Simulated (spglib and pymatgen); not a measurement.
## LaGaSi in I4₁md

Space group I4₁md (No. 109); a = b = 4.327 Å, c = 14.363 Å, α = β = γ = 90.00°

```json
[
 {"atom": "La", "site": "4a", "symmetry": "2mm.", "x": "0.0000", "y": "0.0000", "z": "0.1246"},
 {"atom": "Ga", "site": "4a", "symmetry": "2mm.", "x": "0.0000", "y": "0.0000", "z": "0.5417"},
 {"atom": "Si", "site": "4a", "symmetry": "2mm.", "x": "0.0000", "y": "0.0000", "z": "0.7086"}
]
```

In the conventional cell, repeated periodically, the La atom at (0.0000, 0.0000, 0.1246) of the first cell is replaced by Sc; no atom relaxes.

Task: Give the symmetry of the changed crystal and its independent sites.

Result: Orthorhombic, point group mm2 (order 4, from 8), Pearson symbol oP12. Geometry alone; nothing is said of energy. Sites in one of the equivalent settings:

Space group Pmm2 (No. 25); a = 4.3267 Å, b = 4.3267 Å, c = 14.3631 Å, α = 90.00°, β = 90.00°, γ = 90.00°

| atom | site | symmetry | x | y | z |
|---|---|---|---|---|---|
| La | 1c | mm2 | 0.5000 | 0.0000 | 0.8746 |
| Sc | 1a | mm2 | 0.0000 | 0.0000 | 0.1246 |
| Ga | 1b | mm2 | 0.0000 | 0.5000 | 0.7917 |
| Ga | 1d | mm2 | 0.5000 | 0.5000 | 0.0417 |
| Si | 1d | mm2 | 0.5000 | 0.5000 | 0.2086 |
| Si | 1b | mm2 | 0.0000 | 0.5000 | 0.9586 |
| La | 1b | mm2 | 0.0000 | 0.5000 | 0.3746 |
| La | 1d | mm2 | 0.5000 | 0.5000 | 0.6246 |
| Ga | 1c | mm2 | 0.5000 | 0.0000 | 0.2917 |
| Ga | 1a | mm2 | 0.0000 | 0.0000 | 0.5417 |
| Si | 1a | mm2 | 0.0000 | 0.0000 | 0.7086 |
| Si | 1c | mm2 | 0.5000 | 0.0000 | 0.4586 |

The structure is the DFT-relaxed one (GGA, GGA+U or r2SCAN) of Materials Project entry mp-1222823. Analysis: spglib and pymatgen, 0.01 Å.
